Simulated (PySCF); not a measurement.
Gas-phase reaction: 2 GaCl₂NH₂ ⇌ 2 GaHCl₂ + N₂H₂

Method: PySCF energies (xtb for GFN2) plus ideal-gas RRHO corrections (1 bar). † marks an energy on the PBE0/def2-TZVP geometry and frequencies; other levels use their own. 6-31G* has spherical d functions here. All species are closed-shell singlets. B3LYP is the form with VWN-RPA correlation. Ga: all electrons, no relativistic terms. GaCl₂NH₂, GaHCl₂: computed as isolated molecules; such fragments, hydroxides, amides, oligomers or adducts are transient or little studied in the gas. The harmonic model lacks anharmonicity and excited electronic states, which grow with temperature; levels with a mode under 35 cm⁻¹ are left out. Soft modes under 120 cm⁻¹ make the harmonic entropy rough for GaCl₂NH₂. Warning, point group unlike the PBE0 one: GaCl₂NH₂ (B3LYP/6-31G*, GFN2-xTB, PBE/def2-SVP).

```tsv
level	ΔE electronic, kJ	ΔH°(298 K), kJ	ΔS°(298 K), J/K	ΔG°(1800 K), kJ
B3LYP/6-31G*	319	295	134	80
GFN2-xTB	332	310	125	115
HF/6-31G*	318	296	145	65
HF/def2-TZVP†	350	327	121	139
M06-2X/def2-TZVP†	396	373	121	185
PBE/def2-SVP	338	315	128	114
PBE0/def2-SVP†	361	338	121	150
PBE0/def2-TZVP	367	344	121	156
LDA/def2-TZVP†	403	380	121	191
```
ΔH° is lowest at B3LYP/6-31G* and highest at LDA/def2-TZVP†. No reference value is set beside these.
